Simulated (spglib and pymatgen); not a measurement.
Eu(BOs)4 structure problem

This cell was written in a non-standard basis with a shifted origin.

```
Eu(BOs)4
1.0
   -8.56908     0.52571     0.37125
    1.89913    -2.06975     2.89752
    0.56785     6.32719     4.14744
B Eu Os
8 2 8
Direct
  0.92935   0.75026   0.54797
  0.38323   0.43060   0.66887
  0.76233   0.30970   0.62275
  0.26233   0.08324   0.12275
  0.88323   0.20414   0.16887
  0.42935   0.97672   0.04797
  0.30845   0.62936   0.50185
  0.80845   0.85582   0.00185
  0.09584   0.52998   0.83536
  0.59584   0.52998   0.33536
  0.98636   0.80543   0.19110
  0.70532   0.25453   0.97962
  0.74010   0.78931   0.72588
  0.24010   0.55917   0.22588
  0.95158   0.27065   0.44484
  0.45158   0.50079   0.94484
  0.20532   0.02439   0.47962
  0.48636   0.03557   0.69110
```

Question: Reduce this cell to its standard setting and name the space group.

Answer: Tetragonal, point group 4/m, Pearson symbol tP18; the primitive cell holds 18 atoms. Sites, in one of the equivalent choices of origin:

Space group P4₂/n, origin choice 1 (No. 86); a = b = 7.5866 Å, c = 4.0356 Å, α = β = γ = 90.00°

```
atom  site  symmetry       x       y       z
----  ----  --------  ------  ------  ------
Eu      2a      -4..  0.0000  0.0000  0.0000
B       8g         1  0.3335  0.2126  0.1132
Os      8g         1  0.6095  0.1443  0.1151
```

Structure: Materials Project mp-1189309, relaxed with DFT. (spglib and pymatgen; tolerance 0.01 Å.)
